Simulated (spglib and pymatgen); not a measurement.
An unreduced description of a crystal follows.

```yaml
crystal:
  lattice:
    - [0.00000, 0.00000, 15.34558]
    - [2.28995, -3.70299, 7.67279]
    - [4.57990, 0.00000, 0.00000]
  atoms:
    - { symbol: Ag, position: [0.15068, 0.81247, 0.02284] }
    - { symbol: Ag, position: [0.80800, 0.81247, 0.02284] }
    - { symbol: Ag, position: [0.75536, 0.60311, 0.62752] }
    - { symbol: Ag, position: [0.41268, 0.60311, 0.62752] }
    - { symbol: Dy, position: [0.40915, 0.20779, 0.82518] }
    - { symbol: Dy, position: [0.78168, 0.20779, 0.32518] }
    - { symbol: Dy, position: [0.15421, 0.20779, 0.82518] }
    - { symbol: Sn, position: [0.99745, 0.20779, 0.32518] }
    - { symbol: Sn, position: [0.47795, 0.81525, 0.52145] }
    - { symbol: Sn, position: [0.56591, 0.20779, 0.32518] }
    - { symbol: Sn, position: [0.08541, 0.60033, 0.12891] }
```

Question: What is the symmetry of this crystal? Give space group, standard cell and sites.

Answer: Orthorhombic, point group mmm, Pearson symbol oI22; the primitive cell holds 11 atoms. Sites, in one of the equivalent choices of origin:

Space group Immm (No. 71); a = 4.580 Å, b = 7.406 Å, c = 15.346 Å, α = β = γ = 90.00°

```
atom  site  symmetry       x       y       z
----  ----  --------  ------  ------  ------
Dy      2a       mmm  0.0000  0.0000  0.0000
Dy      4j       mm2  0.0000  0.5000  0.1275
Ag      8l       m..  0.0000  0.3023  0.3287
Sn      4i       mm2  0.0000  0.0000  0.2158
Sn      4h       m2m  0.0000  0.1963  0.5000
```

Structure: Materials Project mp-22808, relaxed with DFT. Analysis: spglib and pymatgen, 0.01 Å.
